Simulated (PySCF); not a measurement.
Gas-phase reaction: 2 InI + InCl3 → 3 InCl + I2

Energies from PySCF, thermal terms from the rigid-rotor harmonic-oscillator model, ideal gas at 1 bar. † marks an energy on the PBE0/def2-TZVP geometry and frequencies. MP2 and CCSD(T) freeze the core. All species are closed-shell singlets. I, In: scalar-relativistic def2 core potential, no spin-orbit coupling. MP2 isn't extrapolated to the basis-set limit; its ΔH°(298 K) is 238.6 kJ in def2-SVP and 187.1 kJ in def2-TZVPP. CCSD(T) isn't extrapolated to the basis-set limit; its ΔH°(298 K) is 210.4 kJ in def2-SVP and 176.5 kJ in def2-TZVPP. The harmonic model lacks anharmonicity and excited electronic states, which grow with temperature; levels with a mode under 35 cm⁻¹ are left out. Soft modes under 120 cm⁻¹ make the harmonic entropy rough for InCl3.

```json
[
 {"level": "CCSD(T)/def2-SVP†", "ΔE electronic, kJ": "214", "ΔH°(298 K), kJ": "210", "ΔS°(298 K), J/K": "129", "ΔG°(1800 K), kJ": "-9"},
 {"level": "M06-2X/def2-TZVP†", "ΔE electronic, kJ": "193", "ΔH°(298 K), kJ": "190", "ΔS°(298 K), J/K": "129", "ΔG°(1800 K), kJ": "-29"},
 {"level": "MP2/def2-SVP†", "ΔE electronic, kJ": "242", "ΔH°(298 K), kJ": "239", "ΔS°(298 K), J/K": "129", "ΔG°(1800 K), kJ": "19"},
 {"level": "PBE0/def2-SVP†", "ΔE electronic, kJ": "183", "ΔH°(298 K), kJ": "180", "ΔS°(298 K), J/K": "129", "ΔG°(1800 K), kJ": "-40"},
 {"level": "LDA/def2-TZVP†", "ΔE electronic, kJ": "176", "ΔH°(298 K), kJ": "173", "ΔS°(298 K), J/K": "129", "ΔG°(1800 K), kJ": "-47"}
]
```
ΔH° is lowest at LDA/def2-TZVP† and highest at MP2/def2-SVP†. No reference value is set beside these.
